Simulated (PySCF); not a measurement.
Gas-phase reaction: 5 CH2CF2 + 2 CH3F = 2 C2F6 + 4 C2H4

Method: PySCF energies plus ideal-gas RRHO corrections (1 bar). † marks an energy on the PBE0/def2-TZVP geometry and frequencies; other levels use their own. CCSD(T) freezes the core. 6-31G* has spherical d functions here. All species are closed-shell singlets. B3LYP is the form with VWN-RPA correlation. CCSD(T) isn't extrapolated to the basis-set limit. The harmonic model lacks anharmonicity and excited electronic states, which grow with temperature; levels with a mode under 35 cm⁻¹ are left out. Internal rotation in C2F6 is treated as a harmonic vibration of one conformer, which makes the entropy rough.

```
level               ΔE electronic, kJ  ΔH°(298 K), kJ  ΔS°(298 K), J/K  ΔG°(600 K), kJ
------------------  -----------------  --------------  ---------------  --------------
B3LYP/6-31G*                     -262            -260             -224            -127
CCSD(T)/def2-SVP†                -315            -313             -230            -177
HF/def2-TZVP†                    -270            -268             -230            -132
M06-2X/def2-TZVP†                -238            -236             -230            -100
PBE/def2-TZVP†                   -182            -180             -230             -44
PBE0/def2-TZVP                   -218            -216             -230             -80
ωB97X-V/def2-TZVP†               -253            -250             -230            -114
```
ΔH° is lowest at CCSD(T)/def2-SVP† and highest at PBE/def2-TZVP†. No reference value is set beside these.
